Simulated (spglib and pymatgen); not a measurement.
Ba(LuTe$_{2}$)$_{2}$ structure problem

Ba(LuTe₂)₂: orthorhombic, a = 13.6725 Å, b = 4.4160 Å, c = 16.0323 Å, α = 90.00°, β = 90.00°, γ = 90.00°.

Q: Give the spacings of the planes (1 3 -1) and (230) and the angle between them.

A: d(1 3 -1) = 1.457 Å, d(230) = 1.439 Å, angle between normals 7.9°; both lie in the zone [3 -2 -3].

Q: Compute d for (3 -1 1) and (-1 -2 3) and their interplanar angle.

A: d(3 -1 1) = 3.111 Å, d(-1 -2 3) = 2.018 Å, angle between normals 51.9°; both lie in the zone [-1 -10 -7].

Q: Give the spacings of the planes (133) and (230) and the angle between them.

A: d(133) = 1.412 Å, d(230) = 1.439 Å, angle between normals 16.4°; both lie in the zone [-3 2 -1].

The structure is the DFT-relaxed one (GGA, GGA+U or r2SCAN) of Materials Project entry mp-1192634. (spglib and pymatgen; tolerance 0.01 Å.)
